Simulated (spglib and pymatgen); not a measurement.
Film: FeIr3, Pm-3m (No. 221), a = b = c = 3.8180 Å, α = β = γ = 90.00°.

Substrate: Al2O3, R-3c, hexagonal axes (No. 167), a = b = 4.8050 Å, c = 13.1162 Å, α = β = 90.00°, γ = 120.00°; face (100).

**Question.** Find a small coincidence cell for low-index faces of FeIr3 on Al2O3 (100), and its misfit.

**Answer.** One answer among several that fit: lattice matching after Zur and McGill, cells up to 250 Å², about 3 % in length and 1 % in angle, strain as put on the film; geometry alone, chemistry at the interface ignored.

| film face | film meshes | substrate meshes | area (Å²) | side 1 (Å) | side 2 (Å) | angle (°) | strain 1 (%) | strain 2 (%) |
|---|---|---|---|---|---|---|---|---|
| (001) | none | – | – | – | – | – | – | – |
| (110) | 6 | 2 | 126.0 | 9.61 | 13.12 | 90.0 | +2.8 | -0.8 |
| (111) | none | – | – | – | – | – | – | – |
| (211) | none | – | – | – | – | – | – | – |

Al2O3: Structure: Materials Project mp-1143, relaxed with DFT.

Structure: Materials Project mp-10596, relaxed with DFT. (spglib and pymatgen; tolerance 0.01 Å.)
